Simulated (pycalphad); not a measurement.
All values are pycalphad results on the COST 507 light-alloy database (1999) (1 atm), not direct measurements. The data set is of 1999 and partly superseded. Amounts are mole fractions of atoms. Diffusion is slow at the low end, where real alloys seldom reach equilibrium.

Q: Give the equilibrium state of Al-0.05946Li-3.106Mg (wt.%) at 380 K.

A: 
```
T = 380.00 K, P = 101325 Pa, N = 1 mol of atoms
G = -11401 J/mol, H = 2071 J/mol, S = 35.45 J/(mol K)  (SER reference)
chemical potentials (J/mol): Al -11064, Li -50310, Mg -18239
phase             fraction      x(Al)      x(Li)      x(Mg)
FCC_A1              0.9497     0.9820     0.0024     0.0155
ALMG_BETA           0.0503     0.6114       none     0.3886
```

Q: Give the equilibrium state of Al-0.05946Li-3.106Mg (wt.%) at 900 K.

A: 
```
T = 900.00 K, P = 101325 Pa, N = 1 mol of atoms
G = -37104 J/mol, H = 19387 J/mol, S = 62.77 J/(mol K)  (SER reference)
chemical potentials (J/mol): Al -36049, Li -97243, Mg -62698
phase             fraction      x(Al)      x(Li)      x(Mg)
FCC_A1              0.7730     0.9746     0.0023     0.0231
LIQUID              0.2270     0.9252     0.0023     0.0725
```

Database names, with the compositions (at.%) that they take in these runs: ALMG_BETA: Al 61 Mg 39. FCC_A1 is fcc. An entry "none" or "no" means that the model of the phase leaves that element out.
